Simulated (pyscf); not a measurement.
Four-centre exchange: HO–Ti(OH)(OH)–OH + NH₃ → H₂O + H₂N–Ti(OH)(OH)–OH

Gas phase, singlet surface, charge 0. Bonds broken: O1–Ti2, N10–H11. Bonds formed: O1–H11, Ti2–N10. Structures and frequencies: ωB97X-D3(BJ)/def2-SVP in PySCF.

Transition state (Å):

```xyz
13

O     -0.3688     2.3575    -0.2193
Ti    -0.7593     0.2365    -0.0934
O      0.3125     0.0564    -1.5305
O     -2.4706     0.7085    -0.3465
O     -0.9892    -1.4484     0.4323
H      0.2965     2.5348    -0.8958
H      0.4881    -0.8174    -1.8987
H     -2.5366     1.6350    -0.6202
H     -1.6693    -1.9817     0.8521
N      0.2003     0.9688     1.6106
H      0.1112     1.9885     0.8300
H     -0.3342     0.9734     2.4787
H      1.1175     0.5694     1.8075
```

One imaginary mode, 1066i cm⁻¹; descent along it reached the two sides named, in the forms told below.

```
bond     change  reactant side (Å)  saddle  product side
-------  ------  -----------------  ------  ------------
O1–Ti2   breaks              1.835   2.160         2.499
N10–H11  breaks              1.019   1.287         2.067
O1–H11    forms              2.333   1.211         0.977
Ti2–N10   forms              2.334   2.088         1.924
```

Electronic energies relative to the separated reactants (kcal/mol):

```
level                   barrier  reaction energy  reverse barrier
----------------------  -------  ---------------  ---------------
ωB97X-D3(BJ)/def2-TZVP     11.9            +14.0             -2.1
PBE/def2-TZVP              12.0            +14.8             -2.7
r²SCAN/def2-TZVP           10.9            +15.3             -4.4
B3LYP-D3(BJ)/def2-TZVP     13.0            +14.4             -1.3
PBE0-D3(BJ)/def2-TZVP      11.2            +14.0             -2.8
M06-2X/def2-TZVP            9.7            +13.4             -3.7
ωB97M-D3(BJ)/def2-TZVP     13.5            +14.2             -0.7
HF/def2-TZVP               27.5            +15.6             11.9
```

With ωB97M-D3(BJ)/def2-TZVP energies and thermal terms (ideal gas, 1 atm, RRHO with modes under 100 cm⁻¹ raised to 100, one conformer, R ln 2 for chiral ones without a mode under 150 cm⁻¹), in kcal/mol:

```tsv
T (K)	ΔH‡	ΔG‡	ΔH	ΔG
298	12.3	23.7	+13.8	+13.5
600	12.4	35.4	+14.1	+13.0
900	13.0	46.7	+14.2	+12.5
1200	13.8	57.9	+14.3	+11.9
```

On the reactant side the descent ends in an adduct with a N–Ti contact (not fully relaxed), 15.0 kcal/mol under the separated species and 26.9 kcal/mol under the saddle at ωB97X-D3(BJ)/def2-TZVP. On the product side the descent ends in a bound adduct, 9.6 kcal/mol under the separated species and 7.6 kcal/mol under the saddle at ωB97X-D3(BJ)/def2-TZVP. At ωB97X-D3(BJ), PBE, r²SCAN, B3LYP-D3(BJ), PBE0-D3(BJ), M06-2X, ωB97M-D3(BJ) the saddle lies under the separated products, which points to a path from their complex (located at ωB97X-D3(BJ) alone), and parting the products costs more than the saddle. What is counted as formed (N–Ti) is already present as a longer contact in the reactant adduct; forming that adduct is a step of its own. One saddle was located; it need not be the lowest between these sides.
